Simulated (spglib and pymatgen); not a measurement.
**TaMnO$_{4}$: a form to analyse**

The cell below is in an arbitrary setting: basis, origin, orientation and order of atoms are not standard.

```
CELL_PARAMETERS angstrom
     -0.15629     0.00000     4.97185
      4.48608    -5.68893     4.97185
     -0.15629     5.68893     4.97185
ATOMIC_POSITIONS crystal
  Mn 0.85483 0.19902 0.47551
  Mn 0.03865 0.19902 0.79169
  O  0.53944 0.92249 0.74293
  O  0.93913 0.42643 0.98436
  O  0.81116 0.92249 0.97121
  O  0.08232 0.47555 0.29599
  O  0.20765 0.97161 0.52954
  O  0.35404 0.47555 0.52427
  O  0.95435 0.97161 0.28284
  O  0.68583 0.42643 0.73766
  Ta 0.52737 0.69902 0.80297
  Ta 0.36611 0.69902 0.46423
```

Problem. Determine the space group and list the independent atoms.

Solution. Monoclinic, point group 2/m, Pearson symbol mP12; the primitive cell holds 12 atoms. Sites, in one of the equivalent choices of origin:

Space group P2/c (No. 13); a = 4.6424 Å, b = 5.6889 Å, c = 4.9743 Å, α = γ = 90.00°, β = 91.80°

| atom | site | symmetry | x | y | z |
|---|---|---|---|---|---|
| Ta | 2e | 2 | 0.0000 | 0.6694 | 0.2500 |
| Mn | 2f | 2 | 0.5000 | 0.1581 | 0.2500 |
| O | 4g | 1 | 0.2726 | 0.1233 | 0.9294 |
| O | 4g | 1 | 0.2235 | 0.3859 | 0.4255 |

The structure is the DFT-relaxed one (GGA, GGA+U or r2SCAN) of Materials Project entry mp-1208589. Worked out with spglib and pymatgen to 0.01 Å.
